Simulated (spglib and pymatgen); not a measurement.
Simulated powder pattern, Co Kα, λ = 1.79026 Å (kinematic, ideal powder, no thermal factors, no anomalous dispersion; the 14 strongest lines at most, above 1 %, up to 2θ = 90°):

| 2θ (°) | I/Imax (%) |
|---|---|
| 11.38 | 49 |
| 22.88 | 68 |
| 29.59 | 23 |
| 30.16 | 100 |
| 31.80 | 23 |
| 34.38 | 59 |
| 41.70 | 38 |
| 46.17 | 30 |
| 51.05 | 81 |
| 52.51 | 69 |
| 57.99 | 33 |
| 61.75 | 13 |
| 74.07 | 12 |
| 76.27 | 25 |

Question: Pick the candidate that matches the pattern.
A) InSe, C2/m (No. 12), a = 11.6528 Å, b = 4.1093 Å, c = 5.0730 Å, α = γ = 90.00°, β = 109.86°
B) InSe, P6₃/mmc (No. 194), a = b = 4.0417 Å, c = 17.4284 Å, α = β = 90.00°, γ = 120.00°
C) InSe, R3m, hexagonal axes (No. 160), a = b = 4.0467 Å, c = 25.8256 Å, α = β = 90.00°, γ = 120.00°
D) InSe, P-6m2 (No. 187), a = b = 4.0473 Å, c = 18.0521 Å, α = β = 90.00°, γ = 120.00°

Answer: D, InSe, P-6m2 (No. 187), a = b = 4.0473 Å, c = 18.0521 Å, α = β = 90.00°, γ = 120.00°

Other candidates: InSe, DFT-relaxed, Materials Project mp-21405; InSe, DFT-relaxed, Materials Project mp-22691; InSe, DFT-relaxed, Materials Project mp-20485.

The structure is the DFT-relaxed one (GGA, GGA+U or r2SCAN) of Materials Project entry mp-1079260. Analysis: spglib and pymatgen, 0.01 Å.
